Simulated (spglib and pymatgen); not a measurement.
**V4GeS8: one structure**

An unreduced description of a crystal follows.

```xyz
13
Lattice="1.5756 6.1856 -2.4745 9.4503 4.4832 -11.0951 3.3961 6.9241 -9.0324" Properties=species:S:1:pos:R:3 pbc="T T T"
Ge     4.8286     7.6626    -7.1095
S     13.1268    15.5806   -20.0557
S     11.4270    12.1581   -15.5098
S      8.3879    13.2206   -14.3098
S     10.6133     8.9741   -14.1938
S      7.6510    10.4046   -13.1939
S     12.1130    12.5289   -18.8456
S      5.9635     6.7078    -8.8537
S      6.5821     9.8958    -9.9831
V      9.6586    10.9605   -14.6914
V     11.3295    15.0281   -18.7537
V      2.7314     5.5348    -4.3971
V     10.4126    11.3466   -17.3706
```

### Question
Find the space group, the conventional cell and the occupied Wyckoff positions.

### Answer
Orthorhombic, point group mm2, Pearson symbol oI26; the primitive cell holds 13 atoms. Sites, in one of the equivalent choices of origin:

Space group Imm2 (No. 44); a = 6.8121 Å, b = 6.9455 Å, c = 9.6344 Å, α = β = γ = 90.00°

```
atom  site  symmetry       x       y       z
----  ----  --------  ------  ------  ------
V       4d       m..  0.0000  0.2089  0.6035
V       4c       .m.  0.1944  0.0000  0.3950
Ge      2a       mm2  0.0000  0.0000  0.9943
S       4c       .m.  0.2464  0.5000  0.1287
S       4c       .m.  0.2716  0.0000  0.1344
S       4d       m..  0.0000  0.2611  0.3690
S       4d       m..  0.5000  0.2249  0.3631
```

Coordinates from mp-1103812 of the Materials Project (computed, not measured). Analysis: spglib and pymatgen, 0.01 Å.
